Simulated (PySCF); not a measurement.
Gas-phase reaction: 4 SiCl3 + N2 ⇌ 2 Si2N + 6 Cl2

Computed with PySCF and rigid-rotor harmonic-oscillator thermochemistry at 1 bar. 'Table' is the NASA 1993 thermochemical table (part measured, part estimated). After a fit of one offset per element over all species, the range-separated, M06-2X, PBE0/def2-QZVP and CCSD(T)/def2-TZVPP enthalpies, where run, lie to one side of the table for SiCl3 (+68 kJ/mol), Si2N (-17 kJ/mol): a fault of the table's entry, another state or a shared error of the levels is possible; this was not checked at source. † marks an energy on the PBE0/def2-TZVP geometry and frequencies; other levels use their own. 6-31G* has spherical d functions here. Open shells (unrestricted): SiCl3 (multiplicity 2), Si2N (multiplicity 2, electronic degeneracy 4); the rest are closed-shell singlets. Spin-orbit splitting is ignored; it lowers the true energy and changes the entropy of Si2N. B3LYP is the form with VWN-RPA correlation. For this reaction the table lies outside the span of B3LYP, M06-2X, PBE0, r2SCAN, ωB97M-V, ωB97X-V in their largest bases here; which side is off was not settled. The harmonic model lacks anharmonicity and excited electronic states, which grow with temperature; levels with a mode under 35 cm⁻¹ are left out. The table's entry may be an old estimate for SiCl3, Si2N (not checked at source).

log10 K (1 bar standard state):

| T (K) | table | B3LYP/6-31G* | BLYP/def2-TZVP† | M06-2X/def2-TZVP† |
|---|---|---|---|---|
| 500 | -226.0 | -187.1 | -173.4 | -198.5 |
| 1000 | -103.2 | -84.0 | -77.0 | -89.5 |
| 1800 | -48.8 | -38.4 | -34.4 | -41.4 |
| 2000 | -42.0 | -32.8 | -29.1 | -35.4 |
| 2500 | -29.9 | -22.6 | -19.6 | -24.6 |
Ten kJ in ΔG° is worth 1.04 decades in K at 500 K and 0.21 at 2500 K.
